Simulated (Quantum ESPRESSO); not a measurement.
Field gradients of Cs$_{2}$YTlCl$_{6}$ from the PAW reconstruction of the field gradient on a scalar-relativistic PBE ground state (a modified build of Quantum ESPRESSO, JTH datasets), 25 Ha, k-mesh 4×4×4 through Γ:

```
CELL_PARAMETERS angstrom
      0.00000     5.80730     5.63480
      5.80730     0.00000     5.63480
      5.80730     5.80730     0.00000
ATOMIC_POSITIONS crystal
  Cs 0.75000 0.75000 0.75000
  Cs 0.25000 0.25000 0.25000
  Y  0.00000 0.00000 0.00000
  Tl 0.50000 0.50000 0.50000
  Cl 0.77177 0.22823 0.22823
  Cl 0.22823 0.77177 0.77177
  Cl 0.22823 0.77177 0.22823
  Cl 0.77177 0.22823 0.77177
  Cl 0.23214 0.23214 0.76786
  Cl 0.76786 0.76786 0.23214
```
The cell was made here from a computed Materials Project entry: strained by -2 % along the cube axis and by +1 % across it, atoms relaxed (PBE without dispersion, pw.x of Quantum ESPRESSO, symmetry kept). The parent is Cs2YTlCl6 in Fm-3m; whether this form has been observed was not checked. Stability against distortions was not tested. The run has no spin polarisation.

Vzz is the sum of three terms, each taken along its main axis: the smooth valence density, the ions (nucleus and frozen core) with the augmentation charges of all other spheres, and the all-electron minus smooth density in the atom's own sphere. The split hangs on the datasets.  Cores are frozen. Against all-electron runs on small test molecules, this scheme's |Vzz| missed by −3 to −9 % on Cl. Y, Tl had no test against all-electron runs. Spin–orbit coupling is left out, a limit on Tl.

| site | smooth valence density | ions and other spheres | own sphere | Vzz (a.u.) |
|---|---|---|---|---|
| Y (atom 3) | -0.012 | 0.011 | (withheld) | (withheld) |
| Tl (atom 4) | -0.027 | 0.026 | (withheld) | (withheld) |
| Cl1 (atoms 5, 6, 7, 8) | -0.191 | 0.220 | (withheld) | (withheld) |
| Cl2 (atoms 9, 10) | -0.209 | 0.236 | (withheld) | (withheld) |

**Question.** What belongs in the gaps?

**Answer.** 
- Y (atom 3), own sphere: -0.141
- Y (atom 3), Vzz (a.u.): -0.141
- Tl (atom 4), own sphere: -0.516
- Tl (atom 4), Vzz (a.u.): -0.517
- Cl1 (atoms 5, 6, 7, 8), own sphere: 0.420
- Cl1 (atoms 5, 6, 7, 8), Vzz (a.u.): 0.449
- Cl2 (atoms 9, 10), own sphere: 0.401
- Cl2 (atoms 9, 10), Vzz (a.u.): 0.429
